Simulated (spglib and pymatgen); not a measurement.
## Zn2PHO5: one structure

Data:

```
Zn2PHO5
1.0
    8.21356     0.00000     0.00000
    0.00000     8.39598     0.00000
    0.00000     0.00000     6.06249
Zn H P O
8 4 4 20
Direct
  0.00000   0.50000   0.75280
  0.00000   0.50000   0.24720
  0.50000   0.00000   0.74720
  0.50000   0.00000   0.25280
  0.13560   0.86320   0.00000
  0.86440   0.13680   0.00000
  0.63560   0.63680   0.50000
  0.36440   0.36320   0.50000
  0.22450   0.57860   0.00000
  0.77550   0.42140   0.00000
  0.72450   0.92140   0.50000
  0.27550   0.07860   0.50000
  0.24970   0.73920   0.50000
  0.75030   0.26080   0.50000
  0.74970   0.76080   0.00000
  0.25030   0.23920   0.00000
  0.11490   0.62370   0.00000
  0.88510   0.37630   0.00000
  0.61490   0.87630   0.50000
  0.38510   0.12370   0.50000
  0.73370   0.15300   0.70770
  0.26630   0.84700   0.29230
  0.26630   0.84700   0.70770
  0.73370   0.15300   0.29230
  0.23370   0.34700   0.79230
  0.76630   0.65300   0.20770
  0.76630   0.65300   0.79230
  0.23370   0.34700   0.20770
  0.11380   0.10910   0.00000
  0.88620   0.89090   0.00000
  0.61380   0.39090   0.50000
  0.38620   0.60910   0.50000
  0.41630   0.14700   0.00000
  0.58370   0.85300   0.00000
  0.91630   0.35300   0.50000
  0.08370   0.64700   0.50000
```

Determine the space group and list the independent atoms.

Orthorhombic, point group mmm, Pearson symbol oP36; the primitive cell holds 36 atoms. Sites, in one of the equivalent choices of origin:

Space group Pnnm (No. 58); a = 8.2136 Å, b = 8.3960 Å, c = 6.0625 Å, α = β = γ = 90.00°

```csv
atom,site,symmetry,x,y,z
Zn,4f,..2,0.0000,0.5000,0.2472
Zn,4g,..m,0.1356,0.8632,0.0000
H,4g,..m,0.2245,0.5786,0.0000
P,4g,..m,0.2503,0.2392,0.0000
O,4g,..m,0.1149,0.6237,0.0000
O,8h,1,0.2337,0.3470,0.2077
O,4g,..m,0.1138,0.1091,0.0000
O,4g,..m,0.4163,0.1470,0.0000
```

Coordinates from mp-24004 of the Materials Project (computed, not measured). By spglib and pymatgen, symprec 0.01 Å.
